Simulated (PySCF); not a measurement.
Gas-phase reaction: 4 PH3 + i-Si4H10 = 4 H3SiPH2 + 2 H

Method: PySCF energies plus ideal-gas RRHO corrections (1 bar). † marks an energy on the PBE0/def2-TZVP geometry and frequencies; other levels use their own. Open shells (unrestricted): H (multiplicity 2); the rest are closed-shell singlets. B3LYP is the form with VWN-RPA correlation. The harmonic model lacks anharmonicity and excited electronic states, which grow with temperature; levels with a mode under 35 cm⁻¹ are left out. Internal rotation in i-Si4H10, H3SiPH2 is treated as a harmonic vibration of one conformer, which makes the entropy rough.

```tsv
level	ΔE electronic, kJ	ΔH°(298 K), kJ	ΔS°(298 K), J/K	ΔG°(1000 K), kJ
B3LYP/def2-TZVP†	433	403	99	291
M06-2X/def2-TZVP†	412	383	99	271
PBE0/def2-TZVP	406	377	99	264
r2SCAN/def2-TZVP†	412	382	99	270
ωB97M-V/def2-TZVP†	416	387	99	275
ωB97X-V/def2-TZVP†	421	391	99	279
```
ΔH° is lowest at PBE0/def2-TZVP and highest at B3LYP/def2-TZVP†. No reference value is set beside these.
